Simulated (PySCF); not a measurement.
Gas-phase reaction: TiCl3OH + 3 H2O ⇌ Ti(OH)4 + 3 HCl

Method: PySCF energies plus ideal-gas RRHO corrections (1 bar). † marks an energy on the PBE0/def2-TZVP geometry and frequencies; other levels use their own. MP2 freezes the core. 6-31G* has spherical d functions here. All species are closed-shell singlets. TiCl3OH, Ti(OH)4: computed as isolated molecules; such fragments, hydroxides, amides, oligomers or adducts are transient or little studied in the gas. MP2 isn't extrapolated to the basis-set limit; its ΔH°(298 K) is 39.0 kJ in def2-SVP and 80.7 kJ in def2-TZVPP. The harmonic model lacks anharmonicity and excited electronic states, which grow with temperature; levels with a mode under 35 cm⁻¹ are left out. Soft modes under 120 cm⁻¹ make the harmonic entropy rough for TiCl3OH. Warning, point group unlike the PBE0 one: TiCl3OH (HF/6-31G*).

ΔH° and ΔS° at 298 K: BLYP/def2-TZVP† 42 kJ, -25 J/K; HF/6-31G* -12 kJ, -21 J/K; MP2/def2-SVP† 39 kJ, -25 J/K; PBE/def2-SVP 25 kJ, -24 J/K; PBE/def2-TZVP† 54 kJ, -25 J/K; r2SCAN/def2-TZVP† 59 kJ, -25 J/K.

### Question
With the heat capacities included, give log10 K (1 bar) at 600, 1400, 1600, 2000, 2500 K from BLYP/def2-TZVP†, HF/6-31G*, MP2/def2-SVP†, PBE/def2-SVP, PBE/def2-TZVP†, r2SCAN/def2-TZVP†.

### Answer
| T (K) | BLYP/def2-TZVP† | HF/6-31G* | MP2/def2-SVP† | PBE/def2-SVP | PBE/def2-TZVP† | r2SCAN/def2-TZVP† |
|---|---|---|---|---|---|---|
| 600 | -4.7 | 0.1 | -4.5 | -3.3 | -5.8 | -6.2 |
| 1400 | -2.0 | 0.2 | -1.9 | -1.4 | -2.5 | -2.6 |
| 1600 | -1.7 | 0.2 | -1.6 | -1.2 | -2.1 | -2.2 |
| 2000 | -1.2 | 0.4 | -1.1 | -0.8 | -1.5 | -1.7 |
| 2500 | -0.8 | 0.5 | -0.7 | -0.5 | -1.1 | -1.1 |
